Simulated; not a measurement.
Job for the program: R-PBE0/def2-TZVPPD on PH3 (SMILES P) with ghost functions, monomers drawn apart or pushed together. Files ending in .json are basis or fitting sets from the Basis Set Exchange.

Input for the program:
```yaml
crystal:
  periodic: [false, false, false]
  atoms:
    - {symbol: P, position_ang: [0.06903309, 0.04431822, 0.63388333]}
    - {symbol: H, position_ang: [-0.59173559, 1.29651161, 0.60045117]}
    - {symbol: H, position_ang: [0.08817759, -0.09367106, -0.77873763]}
    - {symbol: H, position_ang: [-1.13012025, -0.69348159, 0.78703130]}
basis:
  gaussian:
    orbitals: def2-TZVPPD.json
    ghost_atoms:
      - {symbol: C, position_ang: [0.80128382, 0.23938586, 4.92954204]}
      - {symbol: Cl, position_ang: [-0.90890258, 0.68045491, 4.59930672]}
      - {symbol: H, position_ang: [1.27891794, 0.02524708, 3.97827157]}
      - {symbol: H, position_ang: [1.27878992, 1.08053058, 5.42281155]}
      - {symbol: H, position_ang: [0.80729226, -0.63567861, 5.57224865]}
hamiltonian:
  xc: {name: PBE0}
scf: {lower_state_search: off}
```

The log:

```
WARN dft: RAYON_NUM_THREADS=1 ignored (pool sized by the plan → 1); use --threads N
Functional definition: PBE0
these checks for a lower state are left out or cut short: stability, starts, cluster_reference, orbital_swaps, neighbouring_geometries, increment
integrals: 0.15 GiB planned
1152 factors; their error is unknown
mean field: 1.14 GiB planned
mean field evaluation 1: about -9333.5591 eV, gradient 1.1e1 eV
mean field evaluation 2: about -9333.7959 eV, gradient 8.3e0 eV
mean field evaluation 4: about -9333.9552 eV, gradient 2.7e-1 eV
mean field evaluation 8: about -9333.9715 eV, gradient 3.2e-2 eV
mean field -9333.97147193 eV, -343.0171248003 hartree, gradient 1.2e-6 eV, S^2 0.000000; 0 other end points of the search recorded, 0 dependent functions left out
reference -9333.97150115 eV, -343.0171258741 hartree; 9, 9 occupied and 229, 229 virtual orbitals, 1152 factors
Total energy: -9333.97150115 eV, -343.0171258741 hartree
Checks for a lower state left out: stability, starts, cluster_reference, orbital_swaps, neighbouring_geometries, increment
```

Self-consistency was reached.

Cost: around 1.8 core-seconds (rough).
